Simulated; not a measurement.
**A faulty run on random alloy of the diamond Si-C (dilute carbon) line, x = 0.0156 (64 atoms)**

Program: an electronic-structure code. The cell: 63 Si and 1 C.

input.yaml reads:

```yaml
crystal:
  lattice:
    - [10.87723, 0.0, 0.0]
    - [0.0, 10.87723, 0.0]
    - [0.0, 0.0, 10.87723]
  atoms:
    - { symbol: Si, position: [0.00299, 0.99888, 0.99903] }
    - { symbol: Si, position: [0.12303, 0.12659, 0.12077] }
    - { symbol: Si, position: [0.00321, 0.2486, 0.25059] }
    - { symbol: Si, position: [0.12454, 0.37769, 0.37121] }
    - { symbol: Si, position: [0.24941, 0.99929, 0.25208] }
    - { symbol: Si, position: [0.37298, 0.12468, 0.37339] }
    - { symbol: Si, position: [0.25008, 0.25107, 0.99798] }
    - { symbol: Si, position: [0.3771, 0.37666, 0.12592] }
    - { symbol: Si, position: [0.00166, 0.99874, 0.49977] }
    - { symbol: Si, position: [0.12328, 0.12451, 0.62598] }
    - { symbol: Si, position: [0.99873, 0.24927, 0.74874] }
    - { symbol: Si, position: [0.12345, 0.37377, 0.87498] }
    - { symbol: Si, position: [0.24795, 0.00043, 0.75305] }
    - { symbol: Si, position: [0.37636, 0.12465, 0.87337] }
    - { symbol: Si, position: [0.24863, 0.25311, 0.50009] }
    - { symbol: Si, position: [0.37383, 0.37535, 0.62886] }
    - { symbol: Si, position: [0.00022, 0.50113, 0.00055] }
    - { symbol: Si, position: [0.12435, 0.6229, 0.12436] }
    [... 40 atom lines left out ...]
    - { symbol: Si, position: [0.50008, 0.74958, 0.75245] }
    - { symbol: Si, position: [0.62447, 0.87625, 0.87441] }
    - { symbol: Si, position: [0.74766, 0.50058, 0.75093] }
    - { symbol: Si, position: [0.87738, 0.6248, 0.87386] }
    - { symbol: Si, position: [0.75103, 0.75044, 0.50052] }
    - { symbol: Si, position: [0.87487, 0.87713, 0.62568] }
kpoints:
  mp_grid: { grid: [1, 1, 1] }
hamiltonian:
  xc: pbe
scf:
  occupations: { method: fixed }
  eigensolver:
    kind:
      support_functions: { accuracy: low, density_matrix: { truncated: {} } }
  max_iter: 60
output:
  forces: true
  eigenvalues: true
  populations: true
```

Launch:

```bash
$ dft run input.yaml --threads 4 --pin off --max-ram 8192MiB --backend cpu --events-out ev --progress --plain --runs-dir out
```

What it wrote:

```text
Error: 2 input errors — fix all and re-run
  1. scf.eigensolver.kind.support_functions.density_matrix.truncated with output.eigenvalues: true / output.band_residual_tolerance — output.eigenvalues: true solves for levels over bands that are not computed with a truncated density matrix; leave output.eigenvalues out, or use density_matrix: full
  2. scf.eigensolver.kind.support_functions.density_matrix.truncated with output.populations / output.dos.projected / output.hubbard — populations and occupation matrices are of bands that are not computed with a truncated density matrix; use density_matrix: full
```

It took 0.03 s on 4 threads of Arm Neoverse V1, shared host; peak memory 0.032 GiB.

Q: Name the fault and the fix.

Levels asked of a truncated density matrix: support_functions.accuracy = "low" and support_functions.density_matrix.truncated = {}.

The fix is to ask for no levels or populations, or keep the full density matrix.

The program refused it before any cycle.

[Logs are printed without paths, hosts, clocks, repeated set-up lines and the standing remarks that a program may print on its own settings, such as how far it seeks lower states.]

[Hosts, paths, dates, database ids (printed as entryN), source tags and the programs' standing remarks are cut or masked in the printed files.]
